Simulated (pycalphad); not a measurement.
# Phase fractions of Zr-12.17Al (at.%)

All values are pycalphad results on the COST 507 light-alloy database (1999) (1 atm), not direct measurements. The data set is of 1999 and partly superseded. Amounts are mole fractions of atoms. Diffusion is slow at the low end, where real alloys seldom reach equilibrium.

```tsv
T (°C)	liquid	bcc	ALZR3	hcp
1777	1.000	-	-	-
1677	0.891	0.109	-	-
1577	0.286	0.714	-	-
1477	-	1.000	-	-
1077	-	1.000	-	-
977	-	0.999	0.001	-
877	-	-	0.111	0.889
777	-	-	0.228	0.772
677	-	-	0.307	0.693
577	-	-	0.365	0.635
477	-	-	0.408	0.592
377	-	-	0.439	0.561
277	-	-	0.461	0.539
```

Database names, with the compositions (at.%) that they take in these runs: ALZR3: Zr 75 Al 25.
